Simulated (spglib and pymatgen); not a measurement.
Space group P6₃/mmc (No. 194); a = 3.9678 Å, b = 3.9678 Å, c = 19.7742 Å, α = 90.00°, β = 90.00°, γ = 120.00°

```
atom  site  symmetry       x       y       z
----  ----  --------  ------  ------  ------
Dy      2a      -3m.  0.0000  0.0000  0.0000
Zn      2d      -6m2  0.6667  0.3333  0.2500
Zn      4f       3m.  0.3333  0.6667  0.1288
P       4f       3m.  0.6667  0.3333  0.0843
P       2c      -6m2  0.3333  0.6667  0.2500
```

Q: Generate every atomic position in the conventional cell.

A: 14 atoms, in fractional coordinates:

| atom | x | y | z |
|---|---|---|---|
| Dy | 0.0000 | 0.0000 | 0.0000 |
| Dy | 0.0000 | 0.0000 | 0.5000 |
| Zn | 0.3333 | 0.6667 | 0.7500 |
| Zn | 0.6667 | 0.3333 | 0.2500 |
| Zn | 0.3333 | 0.6667 | 0.1288 |
| Zn | 0.3333 | 0.6667 | 0.3712 |
| Zn | 0.6667 | 0.3333 | 0.6288 |
| Zn | 0.6667 | 0.3333 | 0.8712 |
| P | 0.3333 | 0.6667 | 0.5843 |
| P | 0.3333 | 0.6667 | 0.9157 |
| P | 0.6667 | 0.3333 | 0.0843 |
| P | 0.6667 | 0.3333 | 0.4157 |
| P | 0.3333 | 0.6667 | 0.2500 |
| P | 0.6667 | 0.3333 | 0.7500 |

Structure: Materials Project mp-1213039, relaxed with DFT. Worked out with spglib and pymatgen to 0.01 Å.
